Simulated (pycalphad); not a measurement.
# Effect of Cr content in Al-Cr

CALPHAD calculation (pycalphad, COST 507 light-alloy database (1999)), 1 atm. The database dates from 1999; later assessments differ in places, in temperatures and in the compounds included. Phase fractions are per mole of atoms.

Question: One of these alloys has its liquidus at 743 °C, its solidus at 662 °C, and holds fcc 0.96, AL13CR2 0.04 at 377 °C. Which?
A) Al-0.62Cr (at.%)
B) Al-0.82Cr (at.%)
C) Al-1.23Cr (at.%)
D) Al-0.21Cr (at.%)

Answer: A, Al-0.62Cr (at.%). The others: Al-0.21Cr (at.%), liquidus 679, solidus 661; Al-0.82Cr (at.%), liquidus 761, solidus 662; Al-1.23Cr (at.%), liquidus 791, solidus 662

Database names, with the compositions (at.%) that they take in these runs: AL13CR2: Al 87 Cr 13.
